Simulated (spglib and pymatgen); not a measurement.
# TmZnGe in P6₃/mmc

```cif
data_Ge4Tm4Zn4
_chemical_formula_sum 'Tm4 Zn4 Ge4'
_space_group_name_H-M_alt 'P63/mmc'
_space_group_IT_number 194
_space_group_name_Hall '-P 6c 2c'
_cell_length_a 4.15787
_cell_length_b 4.15787
_cell_length_c 15.45863
_cell_angle_alpha 90.000
_cell_angle_beta 90.000
_cell_angle_gamma 120.000
loop_
_atom_site_label
_atom_site_type_symbol
_atom_site_symmetry_multiplicity
_atom_site_Wyckoff_symbol
_atom_site_fract_x
_atom_site_fract_y
_atom_site_fract_z
_atom_site_occupancy
Tm1 Tm 2 b 0.00000 0.00000 0.25000 1
Tm2 Tm 2 a 0.00000 0.00000 0.00000 1
Zn1 Zn 4 f 0.33333 0.66667 0.14916 1
Ge1 Ge 4 f 0.66667 0.33333 0.11331 1
```

### Question
Describe the stacking of atomic layers parallel to (110) and the surface mesh of an ideal cut.

### Answer
Surface mesh 7.202 Å × 15.459 Å, angle 90.0°, area 111.33 Å². The stacking repeats (up to a lateral shift) every 2.079 Å. Layers (atoms within 0.1 Å grouped), per mesh:

```
layer  height (Å)        atoms  gap to next (Å)
-----  ----------  -----------  ---------------
1            0.00  Tm4 Ge4 Zn4             2.08
```

The structure is the DFT-relaxed one (GGA, GGA+U or r2SCAN) of Materials Project entry mp-1207947. (spglib and pymatgen; tolerance 0.01 Å.)
